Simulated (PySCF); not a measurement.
Gas-phase reaction: GaCl2NH2 + GaNH2 + N2 → 2 GaCl + 4 NH

Computed with PySCF and rigid-rotor harmonic-oscillator thermochemistry at 1 bar. † marks an energy on the PBE0/def2-TZVP geometry and frequencies; other levels use their own. MP2 and CCSD(T) freeze the core. 6-31G* has spherical d functions here. Open shells (unrestricted): NH (multiplicity 3); the rest are closed-shell singlets. Ga: all electrons, no relativistic terms. GaCl2NH2, GaNH2: computed as isolated molecules; such fragments, hydroxides, amides, oligomers or adducts are transient or little studied in the gas. MP2 isn't extrapolated to the basis-set limit; its ΔH°(298 K) is 1578.8 kJ in def2-SVP and 1633.4 kJ in def2-TZVPP. CCSD(T) isn't extrapolated to the basis-set limit; its ΔH°(298 K) is 1456.9 kJ in def2-SVP and 1502.1 kJ in def2-TZVPP. The harmonic model lacks anharmonicity and excited electronic states, which grow with temperature; levels with a mode under 35 cm⁻¹ are left out. Soft modes under 120 cm⁻¹ make the harmonic entropy rough for GaCl2NH2.

ΔH° and ΔS° at 298 K: CCSD(T)/def2-SVP† 1457 kJ, 413 J/K; CCSD(T)/def2-TZVPP† 1502 kJ, 413 J/K; HF/6-31G* 821 kJ, 429 J/K; MP2/def2-TZVPP† 1633 kJ, 413 J/K; PBE0/def2-SVP† 1491 kJ, 413 J/K; PBE0/def2-TZVP 1477 kJ, 413 J/K.

**Question.** With the heat capacities included, give log10 K (1 bar) at 1000, 1400, 1600, 1800, 2500 K from CCSD(T)/def2-SVP†, CCSD(T)/def2-TZVPP†, HF/6-31G*, MP2/def2-TZVPP†, PBE0/def2-SVP†, PBE0/def2-TZVP.

**Answer.** 
```tsv
T (K)	CCSD(T)/def2-SVP†	CCSD(T)/def2-TZVPP†	HF/6-31G*	MP2/def2-TZVPP†	PBE0/def2-SVP†	PBE0/def2-TZVP
1000	-54.4	-56.7	-20.3	-63.6	-56.1	-55.4
1400	-32.7	-34.4	-8.1	-39.3	-34.0	-33.5
1600	-26.0	-27.4	-4.3	-31.7	-27.0	-26.6
1800	-20.7	-22.0	-1.4	-25.8	-21.7	-21.3
2500	-9.1	-10.0	5.2	-12.8	-9.8	-9.5
```
